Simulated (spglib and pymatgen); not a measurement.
Space group P4/mmm (No. 123); a = b = 4.711 Å, c = 7.642 Å, α = β = γ = 90.00°

| atom | site | symmetry | x | y | z |
|---|---|---|---|---|---|
| La | 1a | 4/mmm | 0.0000 | 0.0000 | 0.0000 |
| In | 1c | 4/mmm | 0.5000 | 0.5000 | 0.0000 |
| In | 4i | 2mm. | 0.0000 | 0.5000 | 0.3078 |
| Rh | 1b | 4/mmm | 0.0000 | 0.0000 | 0.5000 |

**Question.** Compute the powder pattern for Cu Kα1 radiation (λ = 1.54056 Å).

**Answer.** Simulated powder pattern, Cu Kα1, λ = 1.54056 Å (kinematic, ideal powder, no thermal factors, no anomalous dispersion; the 30 strongest lines at most, above 1 %, up to 2θ = 90°):

```tsv
2θ (°)	I/Imax (%)	hkl
18.82	7.7	(100)
22.15	5.7	(101)
26.74	2.6	(110)
29.22	33	(111)
30.09	4.8	(102)
35.20	16	(003)
35.73	100	(112)
38.17	57	(200)
42.89	1.8	(210)
44.57	1.7	(211)
44.75	7.6	(113)
47.56	3.7	(004)
49.35	2.4	(212)
52.90	20	(203)
55.09	19	(220)
55.39	5.0	(114)
62.55	6.4	(204)
63.57	7.0	(311)
67.08	9.5	(223)
67.35	11	(115)
67.41	30	(312)
73.59	3.2	(313)
73.85	2.1	(205)
74.43	2.2	(006)
75.69	3.6	(224)
81.68	5.9	(400)
81.94	3.2	(314)
86.31	1.4	(225)
86.87	5.9	(206)
89.00	1.4	(331)
```

Coordinates from mp-21479 of the Materials Project (computed, not measured). (spglib and pymatgen; tolerance 0.01 Å.)
